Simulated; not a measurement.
Input:
A basis named .json is the Basis Set Exchange file of that set.

Input for the program:
```yaml
crystal:
  periodic: [false, false, false]
  atoms:
    - {symbol: Si, position_ang: [-1.09170908, -0.42147452, 0.05912026]}
    - {symbol: Si, position_ang: [1.09170908, 0.42147452, -0.05912026]}
    - {symbol: H, position_ang: [-1.80417259, 0.13430899, -1.16431801]}
    - {symbol: H, position_ang: [-1.78305292, 0.40210078, 1.13479131]}
    - {symbol: H, position_ang: [1.78305292, -0.40210078, -1.13479131]}
    - {symbol: H, position_ang: [1.80417259, -0.13430899, 1.16431801]}
basis:
  gaussian:
    orbitals: aug-cc-pV_D+d_Z.json
total_charge: -1
magnetization: {spin_polarized: true, initial_magnetization: 1}
correlation: {method: ccsd_t, electrons: outside_noble_gas}
output: {forces: true}
```

Problem. Predict the final energy.

Solution. -580.42766 Eh (CCSD(T)/aug-cc-pV(D+d)Z). The basis has 100 functions.
